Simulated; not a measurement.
# Se on Rh(111): change of the work function, part 2 of 4

Aim: the work function of Rh(111) at several coverages of Se (fcc site), and the dipole that each adsorbate carries.

Plane-wave DFT, PBE, built-in PAW.

So far, work function, upper face (eV): step 2 (the clean slab) 5.17.

**3. Adsorbate added, k-mesh 4×4×1, coverage 0.111 ML**

System of this step: Se/Rh(111). The cell holds 37 atoms: 36 Rh and 1 Se. Its edges and angles: a = 8.061 Å, b = 8.061 Å, c = 26.782 Å, α = 90.0°, β = 90.0°, γ = 60.0°. Vacuum lies along c.

The clean slab as it ended is repeated in the plane and the adsorbate is set on one face; the cell's size fixes the coverage, and the k-mesh shrinks with it to keep the sampling density about even. Adsorbate and upper layers relax, since the dipole depends on the height.

input.yaml reads:

```yaml
crystal:
  lattice:
    - [8.0610173054, -1.0e-10, 0.0]
    - [4.0305086528, 6.9810457668, 0.0]
    - [0.0, 0.0, 26.7819262511]
  atoms:
    - { symbol: Rh, position: [0.0, 0.0, 0.3360475238] }
    - { symbol: Rh, position: [0.1111111111, 0.1111111111, 0.4179658669] }
    - { symbol: Rh, position: [0.2222222222, 0.2222222222, 0.4997432943] }
    - { symbol: Rh, position: [0.0, 0.0, 0.581504494] }
    - { symbol: Rh, position: [0.0, 0.3333333333, 0.3360475238] }
    - { symbol: Rh, position: [0.1111111111, 0.4444444444, 0.4179658669] }
    - { symbol: Rh, position: [0.2222222222, 0.5555555556, 0.4997432943] }
    - { symbol: Rh, position: [0.0, 0.3333333333, 0.581504494] }
    - { symbol: Rh, position: [0.0, 0.6666666667, 0.3360475238] }
    - { symbol: Rh, position: [0.1111111111, 0.7777777778, 0.4179658669] }
    - { symbol: Rh, position: [0.2222222222, 0.8888888889, 0.4997432943] }
    - { symbol: Rh, position: [0.0, 0.6666666667, 0.581504494] }
    - { symbol: Rh, position: [0.3333333333, 0.0, 0.3360475238] }
    - { symbol: Rh, position: [0.4444444444, 0.1111111111, 0.4179658669] }
    - { symbol: Rh, position: [0.5555555556, 0.2222222222, 0.4997432943] }
    - { symbol: Rh, position: [0.3333333333, 0.0, 0.581504494] }
    - { symbol: Rh, position: [0.3333333333, 0.3333333333, 0.3360475238] }
    - { symbol: Rh, position: [0.4444444444, 0.4444444444, 0.4179658669] }
    - { symbol: Rh, position: [0.5555555556, 0.5555555556, 0.4997432943] }
    - { symbol: Rh, position: [0.3333333333, 0.3333333333, 0.581504494] }
    - { symbol: Rh, position: [0.3333333333, 0.6666666667, 0.3360475238] }
    - { symbol: Rh, position: [0.4444444444, 0.7777777778, 0.4179658669] }
    - { symbol: Rh, position: [0.5555555556, 0.8888888889, 0.4997432943] }
    - { symbol: Rh, position: [0.3333333333, 0.6666666667, 0.581504494] }
    - { symbol: Rh, position: [0.6666666667, 0.0, 0.3360475238] }
    - { symbol: Rh, position: [0.7777777778, 0.1111111111, 0.4179658669] }
    - { symbol: Rh, position: [0.8888888889, 0.2222222222, 0.4997432943] }
    - { symbol: Rh, position: [0.6666666667, 0.0, 0.581504494] }
    - { symbol: Rh, position: [0.6666666667, 0.3333333333, 0.3360475238] }
    - { symbol: Rh, position: [0.7777777778, 0.4444444444, 0.4179658669] }
    - { symbol: Rh, position: [0.8888888889, 0.5555555556, 0.4997432943] }
    - { symbol: Rh, position: [0.6666666667, 0.3333333333, 0.581504494] }
    - { symbol: Rh, position: [0.6666666667, 0.6666666667, 0.3360475238] }
    - { symbol: Rh, position: [0.7777777778, 0.7777777778, 0.4179658669] }
    - { symbol: Rh, position: [0.8888888889, 0.8888888889, 0.4997432943] }
    - { symbol: Rh, position: [0.6666666667, 0.6666666667, 0.581504494] }
    - { symbol: Se, position: [0.1111111111, 0.1111111111, 0.6639524762] }
kpoints:
  mp_grid: { grid: [4, 4, 1] }
hamiltonian:
  xc: pbe
scf:
  occupations: { method: fermi_dirac, width: 0.1 }
  convergence: { dr2_threshold: 1.0e-08 }
efield:
  axis: 3
  dipole_correction: true
  ramp_position: 0.97
  ramp_width: 0.06
relax:
  f_tol: 0.02
  max_steps: 60
  constraints:
    - { sites: [0, 1, 4, 5, 8, 9, 12, 13, 16, 17, 20, 21, 24, 25, 28, 29, 32, 33] }
output:
  write_potential: true
  write_density: true
  volumetric_format: npy
```

Launch:

```console
$ dft run input.yaml --threads 4 --pin off --max-ram 16384MiB --backend cpu --events-out ev --progress --plain --runs-dir out
```

Numbers of over 12 decimals in the logs are rounded to 6 here.

Output:

```text
[...]
Crystal: 37 atoms, lattice volume = 1507.135 Å³
Basis set: ecut = 420 eV, 29531 PW (Γ), exchange–correlation on 108×108×360 points (8 copies of the dense FFT grid, shifted against one another)
Bands: 377, of which v1, the nominal top of the filled ones, is band 314 counted from 1 (313 counted from 0)
Symmetry: 6 space group operations
[...]
k-points: 4 of 16 (time reversal used)
[...]
SCF iter   1: F=—  HF=-235961.088246 eV  |F-HF|=—  |Δ(HF+E_count)|=         —  Δρ=4.65e-3  dr2=2.51e0  ethr=1.77e-3  p=0.038 e·Å  D=4.52e-3 V/Å  ΔV_dip=-0.12 eV  dr2_dipole=9.07e-1  V_vac-E_F(+/−)=4.90/5.02 eV  ⟨swp⟩=7.5  Hψ=6554  notcnv=0  defer=50
[...]
SCF iter  10: F=-235961.075667 eV  HF=-235961.075667 eV  |F-HF|=4.89e-8  |Δ(HF+E_count)|=   1.83e-8  Δρ=3.08e-7  dr2=3.68e-9  ethr=1.59e-12  p=-0.001 e·Å  D=-9.17e-5 V/Å  ΔV_dip=0.00 eV  dr2_dipole=6.24e-11  V_vac-E_F(+/−)=5.17/5.16 eV  ⟨swp⟩=9.5  Hψ=10247  notcnv=0
SCF 1 converged in 10 iterations: F = -235961.075667 eV  dr2 = 3.68e-9
[...]
relax step   1: F+E_penalty+E_count = -235961.07566691 eV  Δ(F+E_penalty+E_count) = +0.000e0 eV  max|allowed force component| = 3.002e0 eV/Å  Δτ_max = 0.0000 Å  (10 SCF iters, accepted)
[...]
SCF iter  10: F=-235961.685983 eV  HF=-235961.685983 eV  |F-HF|=3.66e-8  |Δ(HF+E_count)|=   9.15e-8  Δρ=4.16e-7  dr2=4.66e-9  ethr=1.59e-12  p=0.044 e·Å  D=5.31e-3 V/Å  ΔV_dip=-0.14 eV  dr2_dipole=6.04e-10  V_vac-E_F(+/−)=5.02/5.17 eV  ⟨swp⟩=8.2  Hψ=9471  notcnv=0
SCF 2 converged in 10 iterations: F = -235961.685983 eV  dr2 = 4.66e-9
relax step   2: F+E_penalty+E_count = -235961.68598295 eV  Δ(F+E_penalty+E_count) = -6.103e-1 eV  max|allowed force component| = 1.596e0 eV/Å  Δτ_max = 0.1950 Å  (10 SCF iters, accepted)
SCF iter   1: F=—  HF=-235961.833453 eV  |F-HF|=—  |Δ(HF+E_count)|=         —  Δρ=3.19e-3  dr2=1.29e-1  ethr=4.08e-4  p=0.044 e·Å  D=5.31e-3 V/Å  ΔV_dip=-0.14 eV  dr2_dipole=2.72e-5  V_vac-E_F(+/−)=5.03/5.17 eV  ⟨swp⟩=4.5  Hψ=3603  notcnv=0  defer=78
[...]
SCF iter  10: F=-235961.820348 eV  HF=-235961.820348 eV  |F-HF|=4.83e-8  |Δ(HF+E_count)|=   9.34e-8  Δρ=4.18e-7  dr2=4.66e-9  ethr=1.59e-12  p=0.058 e·Å  D=7.01e-3 V/Å  ΔV_dip=-0.19 eV  dr2_dipole=5.29e-11  V_vac-E_F(+/−)=4.98/5.17 eV  ⟨swp⟩=9.0  Hψ=9698  notcnv=0
SCF 3 converged in 10 iterations: F = -235961.820348 eV  dr2 = 4.66e-9
relax step   3: F+E_penalty+E_count = -235961.82034764 eV  Δ(F+E_penalty+E_count) = -1.344e-1 eV  max|allowed force component| = 6.171e-1 eV/Å  Δτ_max = 0.1941 Å  (10 SCF iters, accepted)
[...]
relax step   4: F+E_penalty+E_count = -235961.83378918 eV  Δ(F+E_penalty+E_count) = -1.344e-2 eV  max|allowed force component| = 2.793e-2 eV/Å  Δτ_max = 0.0540 Å  (8 SCF iters, accepted)
SCF iter   1: F=—  HF=-235961.832797 eV  |F-HF|=—  |Δ(HF+E_count)|=         —  Δρ=4.89e-4  dr2=1.05e-2  ethr=2.02e-6  p=0.055 e·Å  D=6.65e-3 V/Å  ΔV_dip=-0.18 eV  dr2_dipole=3.18e-3  V_vac-E_F(+/−)=4.99/5.17 eV  ⟨swp⟩=2.8  Hψ=2780  notcnv=0  defer=78
[...]
SCF iter   8: F=-235961.834130 eV  HF=-235961.834130 eV  |F-HF|=4.09e-8  |Δ(HF+E_count)|=   8.33e-8  Δρ=3.45e-7  dr2=1.48e-9  ethr=1.59e-12  p=0.055 e·Å  D=6.65e-3 V/Å  ΔV_dip=-0.18 eV  dr2_dipole=8.36e-12  V_vac-E_F(+/−)=4.99/5.17 eV  ⟨swp⟩=8.5  Hψ=9536  notcnv=0
SCF 5 converged in 8 iterations: F = -235961.834130 eV  dr2 = 1.48e-9
relax step   5: F+E_penalty+E_count = -235961.83413023 eV  Δ(F+E_penalty+E_count) = -3.411e-4 eV  max|allowed force component| = 9.662e-3 eV/Å  Δτ_max = 0.0073 Å  (8 SCF iters, accepted)
NSCF: frozen V_eff on 4 k-points
[...]
SCF converged after 8 iterations
Free energy (F): -235961.834130 eV
[...]
Internal energy: -235959.957183 eV  (E = F + TS)
E sigma→0 (E₀):  -235960.895657 eV
Entropy (-TS):   -1.876947 eV (-50.728 meV/atom)
Fermi energy:    4.164400 eV
Dipole field:    D = 0.006650 V/Å  (p = 0.055391 e·Å, saw-weighted, corrected)
Work function:   Φ+ = 4.9879 eV   Φ− = 5.1660 eV
[...]
--- Forces (eV/Å), atoms counted from 1 ---
  atom   1  Rh     0.04989287     0.02880566     0.05127308
  atom   2  Rh     0.00000000     0.00000000     0.01351233
  atom   3  Rh     0.00111074     0.00064129    -0.00255902
  atom   4  Rh     0.00523639     0.00302323     0.00890523
  atom   5  Rh    -0.00000000    -0.05761133     0.05127308
  atom   6  Rh    -0.00907672     0.02089137     0.02684842
  atom   7  Rh     0.00053793    -0.00031057    -0.00215516
  atom   8  Rh    -0.00000000    -0.00604646     0.00890523
  atom   9  Rh    -0.00200639     0.00115839     0.10151595
  atom  10  Rh    -0.02263082    -0.00258501     0.02684842
  atom  11  Rh    -0.00000000    -0.00128257    -0.00255902
  atom  12  Rh     0.00123954    -0.00071565     0.00531904
  atom  13  Rh    -0.04989287     0.02880566     0.05127308
  atom  14  Rh     0.01355410    -0.01830636     0.02684842
  atom  15  Rh     0.00000000     0.00062114    -0.00215516
  atom  16  Rh    -0.00523639     0.00302323     0.00890523
  atom  17  Rh     0.01750419     0.01010605     0.01177958
  atom  18  Rh    -0.00000000    -0.00000000    -0.08944328
  atom  19  Rh    -0.00053793    -0.00031057    -0.00215516
  atom  20  Rh     0.00100715     0.00058148     0.00644038
  atom  21  Rh    -0.00000000    -0.02021210     0.01177958
  atom  22  Rh     0.02263082    -0.00258501     0.02684842
  atom  23  Rh     0.00230955    -0.00133342    -0.00059851
  atom  24  Rh    -0.00000000    -0.00116295     0.00644038
  atom  25  Rh    -0.00000000    -0.00231677     0.10151595
  atom  26  Rh    -0.01355410    -0.01830636     0.02684842
  atom  27  Rh    -0.00111074     0.00064129    -0.00255902
  atom  28  Rh     0.00000000     0.00143130     0.00531904
  atom  29  Rh    -0.01750419     0.01010605     0.01177958
  atom  30  Rh     0.00907672     0.02089137     0.02684842
  atom  31  Rh     0.00000000     0.00266684    -0.00059851
  atom  32  Rh    -0.00100715     0.00058148     0.00644038
  atom  33  Rh     0.00200639     0.00115839     0.10151595
  atom  34  Rh    -0.00000000     0.00000000    -0.61525548
  atom  35  Rh    -0.00230955    -0.00133342    -0.00059851
  atom  36  Rh    -0.00123954    -0.00071565     0.00531904
  atom  37  Se     0.00000000    -0.00000000    -0.00966176
  max |Σ_I F_I| component: 4.06e-6 eV/Å
--- Band table (eV) ---
  k-point 0: bands = [... 310 lower, 4.0493, 4.0629, 4.0968, 4.0968, 4.1204, 4.1204, 4.1485, 4.1498, ... 59 higher]
  k-point 1: bands = [... 310 lower, 4.0236, 4.0797, 4.1222, 4.1419, 4.1882, 4.2018, 4.2412, 4.2683, ... 59 higher]
  k-point 2: bands = [... 310 lower, 4.0512, 4.0715, 4.1378, 4.1998, 4.2045, 4.3093, 4.3169, 4.3340, ... 59 higher]
  k-point 3: bands = [... 310 lower, 4.0025, 4.1073, 4.1793, 4.2262, 4.2899, 4.3009, 4.3372, 4.3602, ... 59 higher]
--- Relaxed structure (5 steps of the walk, 5 accepted, 0 SCFs on fresh bases) ---
  F+E_penalty+E_count = -235961.83413023 eV   max|allowed force component| = 9.662e-3 eV/Å
  atoms:
    - { symbol: Rh, position: [1.1111113280699722e-11, 1.1111113280699722e-11, 0.3360475238] }
    - { symbol: Rh, position: [0.111111, 0.111111, 0.4179658669] }
    - { symbol: Rh, position: [0.221632, 0.221632, 0.500118] }
    - { symbol: Rh, position: [-0.00299044, -0.00299044, 0.584113] }
    - { symbol: Rh, position: [1.1111084274872951e-11, 0.333333, 0.3360475238] }
    - { symbol: Rh, position: [0.111111, 0.444444, 0.4179658669] }
    - { symbol: Rh, position: [0.222124, 0.555605, 0.499714] }
    - { symbol: Rh, position: [-0.00299044, 0.339314, 0.584113] }
    - { symbol: Rh, position: [-2.2222279572048365e-11, 0.666667, 0.3360475238] }
    - { symbol: Rh, position: [0.111111, 0.777778, 0.4179658669] }
    - { symbol: Rh, position: [0.221632, 0.890069, 0.500118] }
    - { symbol: Rh, position: [4.674369900142805e-5, 0.666643, 0.581011] }
    - { symbol: Rh, position: [0.333333, 1.111111328069972e-11, 0.3360475238] }
    - { symbol: Rh, position: [0.444444, 0.111111, 0.4179658669] }
    - { symbol: Rh, position: [0.555605, 0.222124, 0.499714] }
    - { symbol: Rh, position: [0.339314, -0.00299044, 0.584113] }
    - { symbol: Rh, position: [0.333333, 0.333333, 0.3360475238] }
    - { symbol: Rh, position: [0.444444, 0.444444, 0.4179658669] }
    - { symbol: Rh, position: [0.555605, 0.555605, 0.499714] }
    - { symbol: Rh, position: [0.335440, 0.335440, 0.581505] }
    - { symbol: Rh, position: [0.333333, 0.666667, 0.3360475238] }
    - { symbol: Rh, position: [0.444444, 0.777778, 0.4179658669] }
    - { symbol: Rh, position: [0.555787, 0.888773, 0.499826] }
    - { symbol: Rh, position: [0.335440, 0.662453, 0.581505] }
    - { symbol: Rh, position: [0.666667, -2.2222204306928902e-11, 0.3360475238] }
    - { symbol: Rh, position: [0.777778, 0.111111, 0.4179658669] }
    - { symbol: Rh, position: [0.890069, 0.221632, 0.500118] }
    - { symbol: Rh, position: [0.666643, 4.674369900137843e-5, 0.581011] }
    - { symbol: Rh, position: [0.666667, 0.333333, 0.3360475238] }
    - { symbol: Rh, position: [0.777778, 0.444444, 0.4179658669] }
    - { symbol: Rh, position: [0.888773, 0.555787, 0.499826] }
    - { symbol: Rh, position: [0.662453, 0.335440, 0.581505] }
    - { symbol: Rh, position: [0.666667, 0.666667, 0.3360475238] }
    - { symbol: Rh, position: [0.777778, 0.777778, 0.4179658669] }
    - { symbol: Rh, position: [0.888773, 0.888773, 0.499826] }
    - { symbol: Rh, position: [0.666643, 0.666643, 0.581011] }
    - { symbol: Se, position: [0.111111, 0.111111, 0.651269] }
```

Elapsed: 10 min, on 4 threads of Arm Neoverse V1, shared host; peak memory 9.5 GiB.

Relaxation path:

| step | energy less that of the first step (eV) | largest force component (eV/Å) |
| --- | --- | --- |
| 1 | 0.0000 | 3.0021 |
| 2 | -0.6103 | 1.5957 |
| 3 | -0.7447 | 0.6171 |
| 4 | -0.7581 | 0.0279 |
| 5 | -0.7585 | 0.0097 |

The run keeps the 6 symmetry operations that it works with, so distortions that break them were not tested.

The atoms that moved most (Å):

| atom | dx | dy | dz | length |
| --- | --- | --- | --- | --- |
| Se37 | 0.000 | 0.000 | -0.340 | 0.340 |
| Rh16 | 0.036 | -0.021 | 0.070 | 0.081 |
| Rh4 | -0.036 | -0.021 | 0.070 | 0.081 |
| Rh8 | 0.000 | 0.042 | 0.070 | 0.081 |
| Rh20 | 0.025 | 0.015 | 0.000 | 0.029 |
| Rh24 | 0.000 | -0.029 | 0.000 | 0.029 |
| Rh32 | -0.025 | 0.015 | 0.000 | 0.029 |
| Rh36 | 0.000 | 0.000 | -0.013 | 0.013 |

Final coordinates:

```xyz
37
Lattice="8.0610 0.0000 0.0000 4.0305 6.9810 0.0000 0.0000 0.0000 26.7819" Properties=species:S:1:pos:R:3
Rh    0.0000    0.0000    9.0000
Rh    1.3435    0.7757   11.1939
Rh    2.6799    1.5472   13.3941
Rh   -0.0362   -0.0209   15.6437
Rh    1.3435    2.3270    9.0000
Rh    2.6870    3.1027   11.1939
Rh    4.0299    3.8787   13.3833
Rh    1.3435    2.3688   15.6437
Rh    2.6870    4.6540    9.0000
Rh    4.0305    5.4297   11.1939
Rh    5.3740    6.2136   13.3941
Rh    2.6873    4.6539   15.5606
Rh    2.6870    0.0000    9.0000
Rh    4.0305    0.7757   11.1939
Rh    5.3740    1.5507   13.3833
Rh    2.7232   -0.0209   15.6437
Rh    4.0305    2.3270    9.0000
Rh    5.3740    3.1027   11.1939
Rh    6.7181    3.8787   13.3833
Rh    4.0560    2.3417   15.5738
Rh    5.3740    4.6540    9.0000
Rh    6.7175    5.4297   11.1939
Rh    8.0624    6.2046   13.3863
Rh    5.3740    4.6246   15.5738
Rh    5.3740    0.0000    9.0000
Rh    6.7175    0.7757   11.1939
Rh    8.0682    1.5472   13.3941
Rh    5.3740    0.0003   15.5606
Rh    6.7175    2.3270    9.0000
Rh    8.0610    3.1027   11.1939
Rh    9.4045    3.8800   13.3863
Rh    6.6920    2.3417   15.5738
Rh    8.0610    4.6540    9.0000
Rh    9.4045    5.4297   11.1939
Rh   10.7466    6.2046   13.3863
Rh    8.0607    4.6539   15.5606
Se    1.3435    0.7757   17.4422
```

Numbers from this step:

```
energy at zero smearing        : -235960.8957 eV
work function, upper face      : 4.988 eV
work function, lower face      : 5.166 eV
dipole along the normal        : 0.05539 e·Å
step between the vacuum levels : -0.1781 eV
```

Running mean over 2.194 Å of the planar mean; the ramp of the sawtooth is left out. The electron's electrostatic potential energy less the Fermi level by z:

z (Å), electron's electrostatic potential energy less the Fermi level (eV) and a bar from the least value:
```
        4        5.2 ##############################
        5        5.2 ##############################
        6        5.1 ##############################
        7        4.2 ############################
        8       -5.6 #############
        9      -12.7 #
       10      -13.1 
       11      -13.2 
       12      -13.3 
       13      -13.2 
       14      -13.1 
       15      -12.9 #
       16      -11.9 ##
       17       -1.1 ####################
       18        3.8 ############################
       19        4.7 #############################
       20        5.0 ##############################
       21        5.0 ##############################
       22        5.0 ##############################
       23        5.0 ##############################
```

The relaxation took 5 steps and lowered the energy by 0.76 eV; the largest force on the free atoms ends at 0.0097 eV/Å.

The covered face has 4.99 eV, -0.18 eV against the clean one; the bare back face has moved by -0.00 eV, a measure of how thin the slab is.

[end of part 2 of 4]

[Logs are printed without paths, hosts, clocks, repeated set-up lines and the standing remarks that a program may print on its own settings, such as how far it seeks lower states.]

[Hosts, paths, dates, database ids (printed as entryN), source tags and the programs' standing remarks are cut or masked in the printed files.]

[Maps of the electrostatic potential energy from the program leave out the sawtooth potential of an applied field or a dipole correction, so their vacuum need not be flat; planar profiles and work functions include it.]
